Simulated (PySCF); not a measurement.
Gas-phase reaction: WO2Cl2 + 4 ClO = WCl6 + 6 O

Energies from PySCF (xtb for GFN2), thermal terms from the rigid-rotor harmonic-oscillator model, ideal gas at 1 bar. † marks an energy on the PBE0/def2-TZVP geometry and frequencies; other levels use their own. Open shells (unrestricted): ClO (multiplicity 2), O (multiplicity 3); the rest are closed-shell singlets. GFN2 has no spin-polarisation term. Spin-orbit splitting is ignored; it lowers the true energy and changes the entropy of ClO, O. W: scalar-relativistic def2 core potential, no spin-orbit coupling.

ωB97M-V/def2-TZVP† gives ΔH°(298 K) = 1232 kJ.

What do BLYP/def2-TZVP†, GFN2-xTB, PBE0/def2-TZVP give?

BLYP/def2-TZVP†: 1446 kJ; GFN2-xTB: 2751 kJ; PBE0/def2-TZVP: 1221 kJ. For scale, ΔH°(298 K) is 1232 kJ at this level, 1266 kJ at ωB97X-V/def2-TZVP†, and runs from 1091 to 2751 kJ over the 13 levels computed.
